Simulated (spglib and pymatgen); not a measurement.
```yaml
crystal:
  lattice:
    - [0.00000, 4.95065, 4.95065]
    - [4.95065, 0.00000, 4.95065]
    - [4.95065, 4.95065, 0.00000]
  atoms:
    - { symbol: Y, position: [0.62500, 0.62500, 0.62500] }
    - { symbol: Y, position: [0.12500, 0.62500, 0.62500] }
    - { symbol: Y, position: [0.62500, 0.62500, 0.12500] }
    - { symbol: Y, position: [0.62500, 0.12500, 0.62500] }
    - { symbol: Mn, position: [0.12500, 0.12500, 0.12500] }
    - { symbol: Mn, position: [0.62500, 0.12500, 0.12500] }
    - { symbol: Mn, position: [0.12500, 0.12500, 0.62500] }
    - { symbol: Mn, position: [0.12500, 0.62500, 0.12500] }
    - { symbol: O, position: [0.50000, 0.50000, 0.50000] }
    - { symbol: O, position: [0.75000, 0.75000, 0.75000] }
    - { symbol: O, position: [0.79741, 0.79741, 0.20259] }
    - { symbol: O, position: [0.04741, 0.04741, 0.45259] }
    - { symbol: O, position: [0.20259, 0.20259, 0.79741] }
    - { symbol: O, position: [0.45259, 0.45259, 0.04741] }
    - { symbol: O, position: [0.20259, 0.79741, 0.79741] }
    - { symbol: O, position: [0.45259, 0.04741, 0.04741] }
    - { symbol: O, position: [0.79741, 0.20259, 0.20259] }
    - { symbol: O, position: [0.04741, 0.45259, 0.45259] }
    - { symbol: O, position: [0.79741, 0.20259, 0.79741] }
    - { symbol: O, position: [0.04741, 0.45259, 0.04741] }
    - { symbol: O, position: [0.20259, 0.79741, 0.20259] }
    - { symbol: O, position: [0.45259, 0.04741, 0.45259] }
```

Question: Compute the reciprocal basis b1, b2, b3 (a_i·b_j = 2π δ_ij).

Answer: rows in 1/Å:
```
-0.6346   0.6346   0.6346
 0.6346  -0.6346   0.6346
 0.6346   0.6346  -0.6346
```

Zone volume 1.022 Å⁻³.

Question: Reduce the Γ-centred 8×8×8 Monkhorst–Pack mesh by symmetry and time reversal: how many points are left?

Answer: 29 of 512.

Coordinates from mp-18831 of the Materials Project (computed, not measured). Worked out with spglib and pymatgen to 0.01 Å.
